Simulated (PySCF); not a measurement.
Gas-phase reaction: Si2O(OH)6 + 5 Si → (H2SiO)3 + 2 Si2O2

Energies from PySCF (xtb for GFN2), thermal terms from the rigid-rotor harmonic-oscillator model, ideal gas at 1 bar. † marks an energy on the PBE0/def2-TZVP geometry and frequencies; other levels use their own. MP2 freezes the core. 6-31G* has spherical d functions here. Open shells (unrestricted): Si (multiplicity 3, electronic degeneracy 9); the rest are closed-shell singlets. GFN2 has no spin-polarisation term. Spin-orbit splitting is ignored; it lowers the true energy and changes the entropy of Si. No R ln 2 is added for the mirror-image form of Si2O(OH)6. Si2O(OH)6, (H2SiO)3, Si2O2: computed as isolated molecules; such fragments, hydroxides, amides, oligomers or adducts are transient or little studied in the gas. MP2 isn't extrapolated to the basis-set limit; its ΔH°(298 K) is -1641.9 kJ in def2-SVP and -1811.6 kJ in def2-TZVPP. The harmonic model lacks anharmonicity and excited electronic states, which grow with temperature; levels with a mode under 35 cm⁻¹ are left out. Internal rotation in Si2O(OH)6 is treated as a harmonic vibration of one conformer, which makes the entropy rough. Soft modes under 120 cm⁻¹ make the harmonic entropy rough for (H2SiO)3.

```json
[
 {"level": "GFN2-xTB", "ΔE electronic, kJ": "-2270", "ΔH°(298 K), kJ": "-2311", "ΔS°(298 K), J/K": "-403", "ΔG°(1400 K), kJ": "-1725"},
 {"level": "HF/6-31G*", "ΔE electronic, kJ": "-1282", "ΔH°(298 K), kJ": "-1319", "ΔS°(298 K), J/K": "-409", "ΔG°(1400 K), kJ": "-706"},
 {"level": "M06-2X/def2-TZVP†", "ΔE electronic, kJ": "-1846", "ΔH°(298 K), kJ": "-1887", "ΔS°(298 K), J/K": "-402", "ΔG°(1400 K), kJ": "-1289"},
 {"level": "MP2/def2-TZVPP†", "ΔE electronic, kJ": "-1771", "ΔH°(298 K), kJ": "-1812", "ΔS°(298 K), J/K": "-402", "ΔG°(1400 K), kJ": "-1214"},
 {"level": "PBE/def2-SVP", "ΔE electronic, kJ": "-1717", "ΔH°(298 K), kJ": "-1757", "ΔS°(298 K), J/K": "-375", "ΔG°(1400 K), kJ": "-1204"},
 {"level": "PBE/def2-TZVP†", "ΔE electronic, kJ": "-1777", "ΔH°(298 K), kJ": "-1817", "ΔS°(298 K), J/K": "-402", "ΔG°(1400 K), kJ": "-1220"},
 {"level": "PBE0/def2-TZVP", "ΔE electronic, kJ": "-1744", "ΔH°(298 K), kJ": "-1784", "ΔS°(298 K), J/K": "-402", "ΔG°(1400 K), kJ": "-1186"},
 {"level": "r2SCAN/def2-TZVP†", "ΔE electronic, kJ": "-1777", "ΔH°(298 K), kJ": "-1818", "ΔS°(298 K), J/K": "-402", "ΔG°(1400 K), kJ": "-1220"},
 {"level": "LDA/def2-TZVP†", "ΔE electronic, kJ": "-1982", "ΔH°(298 K), kJ": "-2022", "ΔS°(298 K), J/K": "-402", "ΔG°(1400 K), kJ": "-1425"},
 {"level": "ωB97M-V/def2-TZVP†", "ΔE electronic, kJ": "-1869", "ΔH°(298 K), kJ": "-1909", "ΔS°(298 K), J/K": "-402", "ΔG°(1400 K), kJ": "-1312"}
]
```
ΔH° is lowest at GFN2-xTB and highest at HF/6-31G*. No reference value is set beside these.
